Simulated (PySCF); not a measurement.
Gas-phase reaction: GeCl₂ + CCl₃ → GeCl₄ + CCl

Computed with PySCF (xtb for GFN2) and rigid-rotor harmonic-oscillator thermochemistry at 1 bar. † marks an energy on the PBE0/def2-TZVP geometry and frequencies; other levels use their own. MP2 and CCSD(T) freeze the core. 6-31G* has spherical d functions here. Open shells (unrestricted): CCl₃ (multiplicity 2), CCl (multiplicity 2, electronic degeneracy 4); the rest are closed-shell singlets. GFN2 has no spin-polarisation term. Spin-orbit splitting is ignored; it lowers the true energy and changes the entropy of CCl. B3LYP is the form with VWN-RPA correlation. Ge: all electrons, no relativistic terms. MP2 isn't extrapolated to the basis-set limit; its ΔH°(298 K) is 5.2 kJ in def2-SVP and 3.4 kJ in def2-TZVPP. CCSD(T) isn't extrapolated to the basis-set limit; its ΔH°(298 K) is 1.3 kJ in def2-SVP and -7.8 kJ in def2-TZVPP. The harmonic model lacks anharmonicity and excited electronic states, which grow with temperature; levels with a mode under 35 cm⁻¹ are left out.

| level | ΔE electronic, kJ | ΔH°(298 K), kJ | ΔS°(298 K), J/K | ΔG°(1600 K), kJ |
|---|---|---|---|---|
| B3LYP/6-31G* | 71 | 69 | -22 | 94 |
| CCSD(T)/def2-SVP† | 3 | 1 | -23 | 28 |
| CCSD(T)/def2-TZVPP† | -6 | -8 | -23 | 19 |
| GFN2-xTB | 184 | 183 | -14 | 196 |
| M06-2X/def2-TZVP† | 9 | 7 | -23 | 34 |
| MP2/def2-TZVPP† | 5 | 3 | -23 | 30 |
| PBE0/def2-QZVP† | 53 | 52 | -23 | 79 |
| ωB97M-V/def2-TZVP† | 29 | 27 | -23 | 54 |
ΔH° is lowest at CCSD(T)/def2-TZVPP† and highest at GFN2-xTB. No reference value is set beside these.
